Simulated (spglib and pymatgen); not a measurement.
Film: Sr(AlGa)2, I4/mmm (No. 139), a = b = 4.3597 Å, c = 11.0058 Å, α = β = γ = 90.00°.

Substrate: Si, Fd-3m, origin choice 1 (No. 227), a = b = c = 5.4437 Å, α = β = γ = 90.00°; face (110).

**Question.** Find a small coincidence cell for low-index faces of Sr(AlGa)2 on Si (110), and its misfit.

**Answer.** This is not unique; one that fits is lattice matching after Zur and McGill, cells up to 250 Å², about 3 % in length and 1 % in angle, strain as put on the film; geometry alone, chemistry at the interface ignored.

| film face | film meshes | substrate meshes | area (Å²) | side 1 (Å) | side 2 (Å) | angle (°) | strain 1 (%) | strain 2 (%) |
|---|---|---|---|---|---|---|---|---|
| (001) | none | – | – | – | – | – | – | – |
| (100) | none | – | – | – | – | – | – | – |
| (110) | 5 | 8 | 167.6 | 10.89 | 16.33 | 70.5 | -1.1 | -0.2 |
| (101) | none | – | – | – | – | – | – | – |

Si: The structure is the DFT-relaxed one (GGA, GGA+U or r2SCAN) of Materials Project entry mp-149.

Structure: Materials Project mp-1207102, relaxed with DFT. Analysis: spglib and pymatgen, 0.01 Å.
